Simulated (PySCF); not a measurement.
Gas-phase reaction: 2 W₂O₆ + 2 HF + 3 F₂ = 4 WO₂F₂ + 2 HO₂

Computed with PySCF and rigid-rotor harmonic-oscillator thermochemistry at 1 bar. † marks an energy on the PBE0/def2-TZVP geometry and frequencies; other levels use their own. MP2 and CCSD(T) freeze the core. Open shells (unrestricted): HO₂ (multiplicity 2); the rest are closed-shell singlets. W: scalar-relativistic def2 core potential, no spin-orbit coupling. W₂O₆, WO₂F₂: computed as isolated molecules; such fragments, hydroxides, amides, oligomers or adducts are transient or little studied in the gas. MP2 isn't extrapolated to the basis-set limit; its ΔH°(298 K) is -1099.9 kJ in def2-SVP and -1016.6 kJ in def2-TZVPP. CCSD(T) isn't extrapolated to the basis-set limit. The harmonic model lacks anharmonicity and excited electronic states, which grow with temperature; levels with a mode under 35 cm⁻¹ are left out. Soft modes under 120 cm⁻¹ make the harmonic entropy rough for W₂O₆. Warning, large T1 diagnostic: W₂O₆, WO₂F₂ (CCSD(T)/def2-SVP†).

```tsv
level	ΔE electronic, kJ	ΔH°(298 K), kJ	ΔS°(298 K), J/K	ΔG°(800 K), kJ
CCSD(T)/def2-SVP†	-1140	-1134	-7	-1123
M06-2X/def2-TZVP†	-1151	-1145	-7	-1134
MP2/def2-TZVPP†	-1023	-1017	-7	-1006
PBE/def2-SVP	-1268	-1261	-13	-1244
PBE/def2-TZVP†	-1158	-1152	-7	-1141
PBE0/def2-QZVP†	-1198	-1192	-7	-1181
PBE0/def2-SVP†	-1282	-1276	-7	-1265
PBE0/def2-TZVP	-1185	-1179	-7	-1168
ωB97M-V/def2-TZVP†	-1156	-1150	-7	-1139
ωB97X-V/def2-TZVP†	-1183	-1177	-7	-1166
```
ΔH° is lowest at PBE0/def2-SVP† and highest at MP2/def2-TZVPP†. No reference value is set beside these.
